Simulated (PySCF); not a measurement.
Gas-phase reaction: 3 Ge(CH₃)₄ → 3 GeH₄ + 4 C₃H₆ (cyclic)

Computed with PySCF and rigid-rotor harmonic-oscillator thermochemistry at 1 bar. † marks an energy on the PBE0/def2-TZVP geometry and frequencies; other levels use their own. MP2 freezes the core. All species are closed-shell singlets. Ge: all electrons, no relativistic terms. MP2 isn't extrapolated to the basis-set limit.

```
level               ΔH°(298 K), kJ
------------------  --------------
HF/def2-TZVP†                  678
M06-2X/def2-TZVP†              796
MP2/def2-TZVPP†                ___
PBE/def2-SVP                   ___
PBE/def2-TZVP†                 722
PBE0/def2-TZVP                 ___
LDA/def2-TZVP†                 771
ωB97M-V/def2-TZVP†             ___
```

Task: Fill in the missing entries.

Result: 
- MP2/def2-TZVPP†, ΔH°(298 K), kJ: 857
- PBE/def2-SVP, ΔH°(298 K), kJ: 671
- PBE0/def2-TZVP, ΔH°(298 K), kJ: 740
- ωB97M-V/def2-TZVP†, ΔH°(298 K), kJ: 778
